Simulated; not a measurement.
## S on Pt(111): change of the work function: cost of one run

Plane-wave DFT, PBE, built-in PAW (set soft_1); PAW set soft_1. The cell holds 17 atoms.

Input file input.yaml:

```yaml
crystal:
  lattice:
    - [5.5437171645, 1.0e-10, 0.0]
    - [2.7718585822, 4.8009998959, 0.0]
    - [0.0, 0.0, 26.8024735154]
  atoms:
    - { symbol: Pt, position: [0.0, 0.0, 0.3357899037] }
    - { symbol: Pt, position: [0.1666666667, 0.1666666667, 0.4202303586] }
    - { symbol: Pt, position: [0.3333333333, 0.3333333333, 0.5062851027] }
[... 8 atom lines left out ...]
    - { symbol: Pt, position: [0.5, 0.0, 0.5934120285] }
    - { symbol: Pt, position: [0.5, 0.5, 0.3357899037] }
    - { symbol: Pt, position: [0.6666666667, 0.6666666667, 0.4202303586] }
    - { symbol: Pt, position: [0.8333333333, 0.8333333333, 0.5062851027] }
    - { symbol: Pt, position: [0.5, 0.5, 0.5934120285] }
    - { symbol: S, position: [0.1666666667, 0.1666666667, 0.6642100963] }
kpoints:
  mp_grid: { grid: [6, 6, 1] }
hamiltonian:
  xc: pbe
  pseudopotentials: { kind: paw, paw: { folder: soft_1 } }
scf:
  occupations: { method: fermi_dirac, width: 0.1 }
  convergence: { dr2_threshold: 1.0e-08 }
efield:
  axis: 3
  dipole_correction: true
  ramp_position: 0.97
  ramp_width: 0.06
relax:
  f_tol: 0.02
  max_steps: 60
  constraints: [{ sites: [0, 1, 4, 5, 8, 9, 12, 13] }]
output:
  dos: { projected: true, e_range: [-8, 4] }
  write_potential: true
  write_density: true
  volumetric_format: npy
  elf: true
```

Started as:

```sh
$ dft run input.yaml --threads 4 --pin off --max-ram 16384MiB --backend cpu --events-out ev --progress --plain --runs-dir out
```

The cutoff in use is 420 eV. For reference, a run of the same kind (18 atoms, 13 k-points, 180 bands and 13,997 plane waves; 70 SCF cycles) took 6.5 min and 3.5 GiB on the same hardware.

What time and memory should one allow on 4 threads of Arm Neoverse V1, shared host?

A cutoff of 420 eV is a sphere of radius 10.5 Å⁻¹, so a cell of 713 Å³ holds about V·G³/6π² = 13,941 plane waves. At two electrons a band, the 294 electrons need 147 bands, and 30 more are carried. Symmetry cuts the 6×6×1 mesh from 36 to 7 points. The run has 7 k-points, 177 bands and 13,997 plane waves. Taking the work of a cycle as k-points × spins × bands × plane waves, that is 0.53 times the reference, or 3.4 min at the reference's 70 cycles. The run needed 56 SCF cycles over 5 ionic steps, which makes it about 2.7 min. One copy of the wavefunctions takes 0.26 GiB at 16 bytes a coefficient, against 0.49 GiB in the reference; grids, projectors and work arrays come on top. Measured: about 2.6 min, with a peak of 3 GiB. The estimate holds within 25 %.

[Logs are printed without paths, hosts, clocks, repeated set-up lines and the standing remarks that a program may print on its own settings, such as how far it seeks lower states.]

[Hosts, paths, dates, database ids (printed as entryN), source tags and the programs' standing remarks are cut or masked in the printed files.]

[Maps of the electrostatic potential energy from the program leave out the sawtooth potential of an applied field or a dipole correction, so their vacuum need not be flat; planar profiles and work functions include it.]
